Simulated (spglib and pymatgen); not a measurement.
## Er₂ZrS₅: a form to analyse

Space group Pnma (No. 62); a = 11.549 Å, b = 7.672 Å, c = 7.215 Å, α = β = γ = 90.00°

```
atom  site  symmetry       x       y       z
----  ----  --------  ------  ------  ------
Er      8d         1  0.1798  0.0032  0.9826
Zr      4c       .m.  0.0055  0.7500  0.4218
S       8d         1  0.0971  0.0371  0.3407
S       4c       .m.  0.3188  0.2500  0.1721
S       4c       .m.  0.0022  0.7500  0.0496
S       4c       .m.  0.2089  0.2500  0.6942
```

Primitive lattice vectors (Å):
```
11.5486   0.0000   0.0000
 0.0000   7.6719   0.0000
 0.0000   0.0000   7.2155
```

### Question
Give the reciprocal lattice vectors (with 2π) and the volume of the Brillouin zone.

### Answer
rows in 1/Å:
```
0.5441  0.0000  0.0000
0.0000  0.8190  0.0000
0.0000  0.0000  0.8708
```

Zone volume 0.3880 Å⁻³.

### Question
How many irreducible k-points remain of a Γ-centred 2×3×3 mesh, with time reversal?

### Answer
8 of 18.

Coordinates from mp-1197488 of the Materials Project (computed, not measured). By spglib and pymatgen, symprec 0.01 Å.
